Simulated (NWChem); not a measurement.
|  | SMILES | formula | geometry optimised at |
|---|---|---|---|
| A | C(=C)([SiH2]F)Cl | C2H4ClFSi | PBE0/def2-SVP |
| B | O=C/N=C/[SiH3] | C2H5NOSi | B3LYP/6-31G* (spherical d) |
| C | C=C[SiH](F)Cl | C2H4ClFSi | PBE0/def2-SVP |
| D | N#CC[SiH2]O | C2H5NOSi | B3LYP/6-31G* (spherical d) |

Task: Rank by dipole moment, lowest first, as NWChem gives it at B3LYP/def2-TZVP. Flexible species stand in one conformer each, which need not be the lowest.

Result: A (0.46 D), C (2.44 D), B (4.14 D), D (4.61 D)
